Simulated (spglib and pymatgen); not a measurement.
```
CELL_PARAMETERS angstrom
      6.39789     0.00000     0.00000
      3.17786     7.07366     0.00000
      3.16035    -0.06080     7.16397
ATOMIC_POSITIONS crystal
  Cd 0.98950 0.00460 0.00890
  In 0.21170 0.38730 0.20670
  In 0.39450 0.81570 0.39600
  In 0.59840 0.19380 0.59020
  Te 0.94060 0.87840 0.70390
  Te 0.13180 0.32390 0.89440
  Te 0.38090 0.69000 0.08130
  Te 0.74890 0.50830 0.52040
  As 0.55370 0.09800 0.29820
```

Problem. Give the reciprocal lattice vectors (with 2π) and the volume of the Brillouin zone.

Solution. rows in 1/Å:
```
 0.9821  -0.4412  -0.4370
 0.0000   0.8883   0.0075
 0.0000   0.0000   0.8771
```

Zone volume 0.7651 Å⁻³.

Problem. How many irreducible k-points remain of a Γ-centred 4×4×4 mesh, with time reversal?

Solution. 36 of 64.

Coordinates from mp-1226849 of the Materials Project (computed, not measured). Analysis: spglib and pymatgen, 0.01 Å.
